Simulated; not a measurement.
Method: frozen-core CCSD(T)/cc-pVTZ // r2SCAN-D4/def2-TZVP.

Input for the program:
```yaml
crystal:
  periodic: [false, false, false]
  atoms:
    - { symbol: Si, position_ang: [-2.151885, 0.150636, -0.093255] }
    - { symbol: Ga, position_ang: [-0.035131, 0.699162, -1.158974] }
    - { symbol: Si, position_ang: [2.135294, 0.037295, -0.283175] }
    - { symbol: H, position_ang: [-2.513081, -1.225898, -0.542089] }
    - { symbol: H, position_ang: [-2.095795, 0.145705, 1.396753] }
    - { symbol: H, position_ang: [-3.251885, 1.062315, -0.506317] }
    - { symbol: H, position_ang: [3.175188, -0.038055, -1.34385] }
    - { symbol: H, position_ang: [2.134783, -1.260551, 0.450885] }
    - { symbol: H, position_ang: [2.545097, 1.104946, 0.675521] }
basis:
  gaussian: { orbitals: cc-pVTZ }
correlation:
  method: ccsd_t
magnetization:
  spin_polarized: true
  initial_magnetization: 1
```

Output:

```
Functional definition: HF
1150 factors; integrals over basis functions are off by at most 1.1e-3 eV
mean field evaluation 1: about -68152.6090 eV, gradient 1.1e1 eV
mean field evaluation 2: about -68152.6120 eV, gradient 1.1e1 eV
mean field evaluation 4: about -68154.6130 eV, gradient 2.1e0 eV
mean field evaluation 8: about -68154.6669 eV, gradient 4.1e-3 eV
mean field evaluation 16: about -68154.6597 eV, gradient 2.6e-1 eV
mean field evaluation 32: about -68153.4504 eV, gradient 8.5e-3 eV
mean field evaluation 64: about -68151.4293 eV, gradient 2.7e-1 eV
mean field evaluation 96: about -68153.4504 eV, gradient 5.8e-4 eV
mean field -68154.66686104 eV, -2504.6378102510 hartree, gradient 6.7e-6 eV, S^2 0.761121; 5 other end points of the search recorded, 0 dependent functions left out
determinant -68154.66686104 eV, -2504.6378102510 hartree, with singles and doubles -68167.03357503 eV, -2505.0922786075 hartree
determinant -68153.45037262 eV, -2504.5931051258 hartree, with singles and doubles -68165.91466232 eV, -2505.0511593238 hartree
determinant -68151.50306400 eV, -2504.5215428540 hartree, with singles and doubles -68163.59340457 eV, -2504.9658546750 hartree
determinant -68151.42473738 eV, -2504.5186644038 hartree, with singles and doubles -68163.60552549 eV, -2504.9663001106 hartree
19 core orbitals not correlated
reference -68154.66686104 eV, -2504.6378102510 hartree; 14, 13 occupied and 162, 163 virtual orbitals, 1150 factors
second order -10.59297855 eV of doubles, -0.00000000 eV of singles
cycle   1  -12.11320807 eV  change   -7.7e-1 eV  update   2.7e-2
cycle   2  -12.13108209 eV  change   -1.8e-2 eV  update   6.6e-3
cycle   3  -12.13334153 eV  change   -2.3e-3 eV  update   2.7e-3
cycle   4  -12.13566286 eV  change   -2.3e-3 eV  update   9.6e-4
cycle   5  -12.13565973 eV  change    3.1e-6 eV  update   4.2e-4
cycle   6  -12.13597638 eV  change   -3.2e-4 eV  update   1.5e-4
cycle   7  -12.13596764 eV  change    8.7e-6 eV  update   5.7e-5
cycle   8  -12.13596998 eV  change   -2.3e-6 eV  update   2.2e-5
perturbative correction -0.50235262 eV, -0.0184611183 hartree
Total energy: -68167.30518365 eV, -2505.1022600401 hartree
```

Cost: roughly 7 core-minutes.
